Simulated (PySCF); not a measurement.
Gas-phase reaction: AlH3 + C5H8 (cyclic) ⇌ AlH(CH3)2 + C3H4 (propyne)

Method: PySCF energies plus ideal-gas RRHO corrections (1 bar). † marks an energy on the PBE0/def2-TZVP geometry and frequencies; other levels use their own. 6-31G* has spherical d functions here. All species are closed-shell singlets. B3LYP is the form with VWN-RPA correlation. Methyl groups turn as free rotors in AlH(CH3)2. AlH3, AlH(CH3)2: computed as isolated molecules; such fragments, hydroxides, amides, oligomers or adducts are transient or little studied in the gas. The harmonic model lacks anharmonicity and excited electronic states, which grow with temperature; levels with a mode under 35 cm⁻¹ are left out.

ΔH° and ΔS° at 298 K: B3LYP/6-31G* 44 kJ, 60 J/K; B3LYP/def2-TZVP† 10 kJ, 61 J/K; PBE/def2-TZVP† 26 kJ, 61 J/K; r2SCAN/def2-TZVP† 23 kJ, 61 J/K; LDA/def2-TZVP† 63 kJ, 61 J/K; ωB97X-V/def2-TZVP† 44 kJ, 61 J/K.

Problem. With the heat capacities included, give log10 K (1 bar) at 500, 800, 1000, 1200, 1800 K from B3LYP/6-31G*, B3LYP/def2-TZVP†, PBE/def2-TZVP†, r2SCAN/def2-TZVP†, LDA/def2-TZVP†, ωB97X-V/def2-TZVP†.

Solution. 
| T (K) | B3LYP/6-31G* | B3LYP/def2-TZVP† | PBE/def2-TZVP† | r2SCAN/def2-TZVP† | LDA/def2-TZVP† | ωB97X-V/def2-TZVP† |
|---|---|---|---|---|---|---|
| 500 | -1.4 | 2.2 | 0.6 | 0.9 | -3.2 | -1.3 |
| 800 | 0.5 | 2.8 | 1.8 | 1.9 | -0.6 | 0.6 |
| 1000 | 1.1 | 3.0 | 2.1 | 2.3 | 0.2 | 1.2 |
| 1200 | 1.5 | 3.1 | 2.4 | 2.5 | 0.8 | 1.6 |
| 1800 | 2.1 | 3.2 | 2.7 | 2.8 | 1.7 | 2.2 |
